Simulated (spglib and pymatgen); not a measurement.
Eu$_{2}$S$_{3}$: one structure

```yaml
crystal:
  lattice:
    - [7.40582, 0.00000, 0.00000]
    - [0.00000, 4.08293, 0.00000]
    - [0.00000, 0.00000, 15.26476]
  atoms:
    - { symbol: Eu, position: [0.77012, 0.25000, 0.45784] }
    - { symbol: Eu, position: [0.22988, 0.75000, 0.54216] }
    - { symbol: Eu, position: [0.72988, 0.75000, 0.95784] }
    - { symbol: Eu, position: [0.27012, 0.25000, 0.04216] }
    - { symbol: Eu, position: [0.14091, 0.25000, 0.79396] }
    - { symbol: Eu, position: [0.85909, 0.75000, 0.20604] }
    - { symbol: Eu, position: [0.35909, 0.75000, 0.29396] }
    - { symbol: Eu, position: [0.64091, 0.25000, 0.70604] }
    - { symbol: S, position: [0.00662, 0.25000, 0.60812] }
    - { symbol: S, position: [0.99338, 0.75000, 0.39188] }
    - { symbol: S, position: [0.49338, 0.75000, 0.10812] }
    - { symbol: S, position: [0.50662, 0.25000, 0.89188] }
    - { symbol: S, position: [0.14616, 0.25000, 0.21812] }
    - { symbol: S, position: [0.85384, 0.75000, 0.78188] }
    - { symbol: S, position: [0.35384, 0.75000, 0.71812] }
    - { symbol: S, position: [0.64616, 0.25000, 0.28188] }
    - { symbol: S, position: [0.37151, 0.25000, 0.43238] }
    - { symbol: S, position: [0.62849, 0.75000, 0.56762] }
    - { symbol: S, position: [0.12849, 0.75000, 0.93238] }
    - { symbol: S, position: [0.87151, 0.25000, 0.06762] }
```

### Question
Write the same structure as an XYZ file.

### Answer

```xyz
20
Lattice="7.4058 0.0000 0.0000 0.0000 4.0829 0.0000 0.0000 0.0000 15.2648" Properties=species:S:1:pos:R:3 pbc="T T T"
Eu     5.7034     1.0207     6.9888
Eu     1.7024     3.0622     8.2759
Eu     5.4054     3.0622    14.6212
Eu     2.0005     1.0207     0.6436
Eu     1.0436     1.0207    12.1196
Eu     6.3623     3.0622     3.1452
Eu     2.6594     3.0622     4.4872
Eu     4.7465     1.0207    10.7775
S      0.0490     1.0207     9.2828
S      7.3568     3.0622     5.9820
S      3.6539     3.0622     1.6504
S      3.7519     1.0207    13.6143
S      1.0824     1.0207     3.3295
S      6.3234     3.0622    11.9352
S      2.6205     3.0622    10.9619
S      4.7853     1.0207     4.3028
S      2.7513     1.0207     6.6002
S      4.6545     3.0622     8.6646
S      0.9516     3.0622    14.2326
S      6.4542     1.0207     1.0322
```

Coordinates from mp-1106110 of the Materials Project (computed, not measured). (spglib and pymatgen; tolerance 0.01 Å.)
